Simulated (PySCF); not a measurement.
Gas-phase reaction: 2 SiS + 4 SF2 = S6 + 2 SiF4

Computed with PySCF and rigid-rotor harmonic-oscillator thermochemistry at 1 bar. † marks an energy on the PBE0/def2-TZVP geometry and frequencies; other levels use their own. MP2 freezes the core. 6-31G* has spherical d functions here. All species are closed-shell singlets. B3LYP is the form with VWN-RPA correlation. MP2 isn't extrapolated to the basis-set limit.

| level | ΔH°(298 K), kJ |
|---|---|
| B3LYP/6-31G* | -2014 |
| BLYP/def2-TZVP† | -1932 |
| HF/6-31G* | -2105 |
| M06-2X/def2-TZVP† | … |
| MP2/def2-SVP† | -2123 |
| MP2/def2-TZVPP† | -2267 |
| PBE/def2-SVP | … |
| PBE/def2-TZVP† | -2023 |
| PBE0/def2-TZVP | -2131 |
| ωB97M-V/def2-TZVP† | … |
| ωB97X-V/def2-TZVP† | … |

Question: What belongs in the gaps?

Answer: 
- M06-2X/def2-TZVP†, ΔH°(298 K), kJ: -2190
- PBE/def2-SVP, ΔH°(298 K), kJ: -1975
- ωB97M-V/def2-TZVP†, ΔH°(298 K), kJ: -2095
- ωB97X-V/def2-TZVP†, ΔH°(298 K), kJ: -2127
